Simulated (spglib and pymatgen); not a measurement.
Simulated powder pattern, Co Kα, λ = 1.79026 Å (kinematic, ideal powder, no thermal factors, no anomalous dispersion; the 14 strongest lines at most, above 1 %, up to 2θ = 90°):

```
2θ (°)  I/Imax (%)
------  ----------
18.92           89
22.00           55
29.17           67
31.05           30
36.84           45
38.38          100
38.60           25
44.68           44
44.87           23
48.75           25
49.10           38
55.57           21
60.64           19
63.84           28
```

Question: Pick the candidate that matches the pattern.
A. Gd3B2(O2F)3, C2/c (No. 15), a = 12.8574 Å, b = 6.2367 Å, c = 8.3645 Å, α = γ = 90.00°, β = 96.88°
B. GdAl3(BO3)4, R32, hexagonal axes (No. 155), a = b = 9.3824 Å, c = 7.3388 Å, α = β = 90.00°, γ = 120.00°
C. TmAl3(BO3)4, R32, hexagonal axes (No. 155), a = b = 9.3399 Å, c = 7.2753 Å, α = β = 90.00°, γ = 120.00°
D. Gd3BWO9, P6₃ (No. 173), a = b = 8.6696 Å, c = 5.4765 Å, α = β = 90.00°, γ = 120.00°

Answer: B, GdAl3(BO3)4, R32, hexagonal axes (No. 155), a = b = 9.3824 Å, c = 7.3388 Å, α = β = 90.00°, γ = 120.00°

Other candidates: Gd3BWO9, DFT-relaxed, Materials Project mp-561177; TmAl3(BO3)4, DFT-relaxed, Materials Project mp-13516; Gd3B2(O2F)3, DFT-relaxed, Materials Project mp-669375.

The structure is the DFT-relaxed one (GGA, GGA+U or r2SCAN) of Materials Project entry mp-15359. By spglib and pymatgen, symprec 0.01 Å.
